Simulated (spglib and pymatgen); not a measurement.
Space group Fm-3m (No. 225); a = b = c = 10.317 Å, α = β = γ = 90.00°

```
atom  site  symmetry       x       y       z
----  ----  --------  ------  ------  ------
Rb      8c      -43m  0.2500  0.2500  0.2500
Li      4b      m-3m  0.5000  0.5000  0.5000
In      4a      m-3m  0.0000  0.0000  0.0000
Cl     24e      4m.m  0.0000  0.0000  0.2470
```

**Question.** Decompose the zone-centre vibrations into irreducible representations and say which are IR or Raman active.

**Answer.** Point group m-3m, 10 atoms in the primitive cell, 30 modes. Γ = A1g + Eg + T1g + 2T2g + 5T1u + T2u. Acoustic: T1u. IR active: 4T1u. Raman active: A1g + Eg + 2T2g. Silent: T1g + T2u. (Labels as in phonopy's character tables, standard setting.)

**Question.** State what symmetry allows for the dielectric, piezoelectric and elastic tensors.

**Answer.** 
```
Item                                                                                   Result
------------------------  -------------------------------------------------------------------
Point group                                                                              m-3m
Centre of inversion                                                                       yes
Chiral (Sohncke) group                                                                     no
Spontaneous polarisation                                                            forbidden
Dielectric tensor                                       1 independent; non-zero ε11, ε22, ε33
Piezoelectric tensor                                                                 all zero
Elastic tensor            3 independent; non-zero C11, C12, C13, C22, C23, C33, C44, C55, C66
```

(Cartesian frame: a along x, b in the xy plane; Voigt indices.)

The structure is the DFT-relaxed one (GGA, GGA+U or r2SCAN) of Materials Project entry mp-989583. Analysis: spglib and pymatgen, 0.01 Å.
